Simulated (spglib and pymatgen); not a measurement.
Space group Pm-3n (No. 223); a = 6.7650 Å, b = 6.7650 Å, c = 6.7650 Å, α = 90.00°, β = 90.00°, γ = 90.00°

```json
[
 {"atom": "La", "site": "2a", "symmetry": "m-3.", "x": "0.0000", "y": "0.0000", "z": "0.0000"},
 {"atom": "Pd", "site": "6c", "symmetry": "-4m.2", "x": "0.0000", "y": "0.5000", "z": "0.2500"},
 {"atom": "S", "site": "8e", "symmetry": ".32", "x": "0.2500", "y": "0.2500", "z": "0.2500"}
]
```

Decompose the zone-centre vibrations into irreducible representations and say which are IR or Raman active.

Point group m-3m, 16 atoms in the primitive cell, 48 modes. Γ = 2A2g + 2Eg + 3T1g + 2T2g + A2u + Eu + 5T1u + 3T2u. Acoustic: T1u. IR active: 4T1u. Raman active: 2Eg + 2T2g. Silent: 2A2g + 3T1g + A2u + Eu + 3T2u. (Labels as in phonopy's character tables, standard setting.)

Coordinates from mp-2889 of the Materials Project (computed, not measured). (spglib and pymatgen; tolerance 0.01 Å.)
